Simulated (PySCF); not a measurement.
Gas-phase reaction: 3 N2H2 + 2 i-Si4H10 → 6 HSiNH2 + 2 SiH4

Method: PySCF energies plus ideal-gas RRHO corrections (1 bar). † marks an energy on the PBE0/def2-TZVP geometry and frequencies; other levels use their own. MP2 freezes the core. 6-31G* has spherical d functions here. All species are closed-shell singlets. B3LYP is the form with VWN-RPA correlation. HSiNH2: computed as isolated molecules; such fragments, hydroxides, amides, oligomers or adducts are transient or little studied in the gas. MP2 isn't extrapolated to the basis-set limit; its ΔH°(298 K) is -102.5 kJ in def2-SVP and -173.7 kJ in def2-TZVPP. The harmonic model lacks anharmonicity and excited electronic states, which grow with temperature; levels with a mode under 35 cm⁻¹ are left out. Internal rotation in i-Si4H10, HSiNH2 is treated as a harmonic vibration of one conformer, which makes the entropy rough.

| level | ΔE electronic, kJ | ΔH°(298 K), kJ | ΔS°(298 K), J/K | ΔG°(2000 K), kJ |
|---|---|---|---|---|
| B3LYP/6-31G* | -151 | -126 | 408 | -845 |
| B3LYP/def2-TZVP† | -239 | -211 | 410 | -932 |
| MP2/def2-TZVPP† | -201 | -174 | 410 | -894 |
| PBE/def2-TZVP† | -125 | -98 | 410 | -818 |
| PBE0/def2-SVP† | -78 | -51 | 410 | -771 |
| PBE0/def2-TZVP | -123 | -95 | 410 | -816 |
| ωB97M-V/def2-TZVP† | -236 | -209 | 410 | -929 |
| ωB97X-V/def2-TZVP† | -101 | -74 | 410 | -794 |
ΔH° is lowest at B3LYP/def2-TZVP† and highest at PBE0/def2-SVP†. No reference value is set beside these.
